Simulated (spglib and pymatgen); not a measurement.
The cell below is in an arbitrary setting: basis, origin, orientation and order of atoms are not standard.

```
LiPrO2
1.0
   -3.98000    -8.89320     4.95751
    1.72489    -2.66837     4.86920
    2.42026     2.77579     7.60633
Li O Pr
4 8 4
Direct
  0.77043   0.27492   0.02201
  0.44167   0.31302   0.19325
  0.77043   0.55858   0.23835
  0.44167   0.59668   0.40959
  0.53286   0.24758   0.77359
  0.53286   0.50954   0.01163
  0.67924   0.36206   0.41997
  0.01430   0.37476   0.38510
  0.67924   0.62402   0.65801
  0.01430   0.89686   0.36300
  0.19780   0.49684   0.04650
  0.19780   0.97474   0.06860
  0.30736   0.30166   0.84718
  0.30736   0.16180   0.48704
  0.90474   0.70980   0.94456
  0.90474   0.56994   0.58442
```

Problem. What is the symmetry of this crystal? Give space group, standard cell and sites.

Solution. Monoclinic, point group 2/m, Pearson symbol mP16; the primitive cell holds 16 atoms. Sites, in one of the equivalent choices of origin:

Space group P2₁/c (No. 14); a = 5.8041 Å, b = 6.1331 Å, c = 5.8142 Å, α = γ = 90.00°, β = 102.32°

```
atom  site  symmetry       x       y       z
----  ----  --------  ------  ------  ------
Li      4e         1  0.3356  0.3582  0.3097
Pr      4e         1  0.7987  0.4301  0.1986
O       4e         1  0.0917  0.2389  0.0165
O       4e         1  0.5732  0.1310  0.2964
```

Structure: Materials Project mp-10620, relaxed with DFT. Worked out with spglib and pymatgen to 0.01 Å.
